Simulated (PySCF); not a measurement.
Ge₂H₅, SMILES [GeH3][GeH2] (connectivity only; charge and spin as stated), charge +1, multiplicity 1. Heavy atoms are numbered as in [GeH2:1][GeH3:2]. Hydrogens are named by the atom that carries them.

The structure is a stationary point at B3LYP-D3(BJ)/def2-TZVP. The multiplicity is an assumed one; other spin states were not compared. The isomer is the one that the SMILES or the coordinates give; other isomers of the formula were not compared.

All values below come from PBE/pcSseg-1 in PySCF.

GIAO shieldings, no solvent; atoms alike by connectivity are averaged. δ = σ(ref) − σ: ⁷³Ge against GeH4 (σ = 1614.4 ppm); ¹H against TMS (σ = 31.49 ppm), references at their B3LYP-D3(BJ)/def2-TZVP geometries, non-relativistic.

Computed chemical shifts:
| nucleus | atoms | count | δ (ppm) |
|---|---|---|---|
| ⁷³Ge | Ge1 (GeH2) | 1 | 1668.1 |
| ⁷³Ge | Ge2 (GeH3) | 1 | 139.7 |
| ¹H | H on Ge1 | 2 | 11.32 |
| ¹H | H on Ge2 | 3 | 5.74 |
